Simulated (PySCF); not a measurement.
Gas-phase reaction: 2 InF3 + 3 I2 = 2 InI3 + 3 F2

Energies from PySCF, thermal terms from the rigid-rotor harmonic-oscillator model, ideal gas at 1 bar. † marks an energy on the PBE0/def2-TZVP geometry and frequencies. CCSD(T) freezes the core. All species are closed-shell singlets. B3LYP is the form with VWN-RPA correlation. I, In: scalar-relativistic def2 core potential, no spin-orbit coupling. CCSD(T) isn't extrapolated to the basis-set limit; its ΔH°(298 K) is 927.9 kJ in def2-SVP and 999.2 kJ in def2-TZVPP. The harmonic model lacks anharmonicity and excited electronic states, which grow with temperature; levels with a mode under 35 cm⁻¹ are left out. Soft modes under 120 cm⁻¹ make the harmonic entropy rough for InI3.

ΔH° and ΔS° at 298 K: B3LYP/def2-TZVP† 1053 kJ, 4 J/K; CCSD(T)/def2-TZVPP† 999 kJ, 4 J/K; HF/def2-TZVP† 1115 kJ, 4 J/K; M06-2X/def2-TZVP† 1055 kJ, 4 J/K.

Problem. With the heat capacities included, give log10 K (1 bar) at 500, 600, 1200, 1400, 1800 K from B3LYP/def2-TZVP†, CCSD(T)/def2-TZVPP†, HF/def2-TZVP†, M06-2X/def2-TZVP†.

Solution. 
```json
[
 {"T (K)": "500", "B3LYP/def2-TZVP†": "-109.8", "CCSD(T)/def2-TZVPP†": "-104.2", "HF/def2-TZVP†": "-116.3", "M06-2X/def2-TZVP†": "-110.0"},
 {"T (K)": "600", "B3LYP/def2-TZVP†": "-91.5", "CCSD(T)/def2-TZVPP†": "-86.8", "HF/def2-TZVP†": "-96.9", "M06-2X/def2-TZVP†": "-91.7"},
 {"T (K)": "1200", "B3LYP/def2-TZVP†": "-45.7", "CCSD(T)/def2-TZVPP†": "-43.3", "HF/def2-TZVP†": "-48.4", "M06-2X/def2-TZVP†": "-45.8"},
 {"T (K)": "1400", "B3LYP/def2-TZVP†": "-39.1", "CCSD(T)/def2-TZVPP†": "-37.1", "HF/def2-TZVP†": "-41.5", "M06-2X/def2-TZVP†": "-39.2"},
 {"T (K)": "1800", "B3LYP/def2-TZVP†": "-30.4", "CCSD(T)/def2-TZVPP†": "-28.9", "HF/def2-TZVP†": "-32.2", "M06-2X/def2-TZVP†": "-30.5"}
]
```
